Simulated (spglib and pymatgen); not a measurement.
## PrSi2Ni in Cmcm

Space group Cmcm (No. 63); a = 4.1813 Å, b = 16.4395 Å, c = 4.0629 Å, α = 90.00°, β = 90.00°, γ = 90.00°

```json
[
 {"atom": "Pr", "site": "4c", "symmetry": "m2m", "x": "0.0000", "y": "0.1071", "z": "0.7500"},
 {"atom": "Si", "site": "4c", "symmetry": "m2m", "x": "0.0000", "y": "0.2498", "z": "0.2500"},
 {"atom": "Si", "site": "4c", "symmetry": "m2m", "x": "0.0000", "y": "0.5412", "z": "0.2500"},
 {"atom": "Ni", "site": "4c", "symmetry": "m2m", "x": "0.0000", "y": "0.6821", "z": "0.2500"}
]
```

Problem. Do the factor-group analysis of the Γ-point phonons.

Solution. Point group mmm, 8 atoms in the primitive cell, 24 modes. Γ = 4Ag + 4B1g + 4B3g + 4B1u + 4B2u + 4B3u. Acoustic: B1u + B2u + B3u. IR active: 3B1u + 3B2u + 3B3u. Raman active: 4Ag + 4B1g + 4B3g. Silent: none. (Labels as in phonopy's character tables, standard setting.)

Coordinates from mp-5493 of the Materials Project (computed, not measured). Worked out with spglib and pymatgen to 0.01 Å.
